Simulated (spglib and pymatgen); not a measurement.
Simulated powder pattern, Cu Kα, λ = 1.54184 Å (kinematic, ideal powder, no thermal factors, no anomalous dispersion; the 14 strongest lines at most, above 1 %, up to 2θ = 90°):

```
2θ (°)  I/Imax (%)
------  ----------
20.99           56
21.68           31
21.97           74
27.23           97
28.06           46
28.07           56
29.55          100
31.54           67
33.95           29
34.95           61
37.28           37
38.77           37
41.66           27
58.04           30
```

Q: Pick the candidate that matches the pattern.
A. SrCa3, I4/mmm (No. 139), a = b = 5.7321 Å, c = 11.3279 Å, α = β = γ = 90.00°
B. BaSr3, Fm-3m (No. 225), a = b = c = 9.7501 Å, α = β = γ = 90.00°
C. Sr5Bi3, Pnma (No. 62), a = 13.6103 Å, b = 10.2703 Å, c = 8.9494 Å, α = β = γ = 90.00°
D. SrAl2, P4/nmm, origin choice 1 (No. 129), a = b = 4.4655 Å, c = 7.9013 Å, α = β = γ = 90.00°

A: C, Sr5Bi3, Pnma (No. 62), a = 13.6103 Å, b = 10.2703 Å, c = 8.9494 Å, α = β = γ = 90.00°

Other candidates: SrCa3, DFT-relaxed, Materials Project mp-1187169; BaSr3, DFT-relaxed, Materials Project mp-1183324; SrAl2, DFT-relaxed, Materials Project mp-1071777.

The structure is the DFT-relaxed one (GGA, GGA+U or r2SCAN) of Materials Project entry mp-1197242. By spglib and pymatgen, symprec 0.01 Å.
